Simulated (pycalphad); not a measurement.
Source of the numbers: pycalphad with the COST 507 light-alloy database (1999); pressure 1 atm. These are 1990s assessments: newer ones move some temperatures and phases. Phase fractions are per mole of atoms.

Task: Give the equilibrium state of Mg-8.517Zn-1.13Cu (wt.%) at 525 K.

Result: hcp, fraction 0.960, with 3.5 Zn, <0.01 Cu wt.%; LAVES_C36, fraction 0.033, with 68.4 Zn, 15.8 Cu wt.%; MGZN, fraction 0.007, with 65.9 Zn, 8.5 Cu wt.%.

Task: Give the equilibrium state of Mg-8.517Zn-1.13Cu (wt.%) at 775 K.

Result: 
```
T = 775.00 K, P = 101325 Pa, N = 1 mol of atoms
G = -33605 J/mol, H = 13832 J/mol, S = 61.21 J/(mol K)  (SER reference)
chemical potentials (J/mol): Mg -32362, Zn -63456, Cu -74716
phase             fraction      x(Mg)      x(Zn)      x(Cu)
HCP_A3              0.8335     0.9877     0.0123   6.12e-05
LIQUID              0.1665     0.8317     0.1410     0.0273
```

Database names, with the compositions (at.%) that they take in these runs: LAVES_C36: Zn 49-54 Mg 33 Cu 13-17; MGZN: Mg 48 Zn 46 Cu 6. HCP_A3 is hcp.
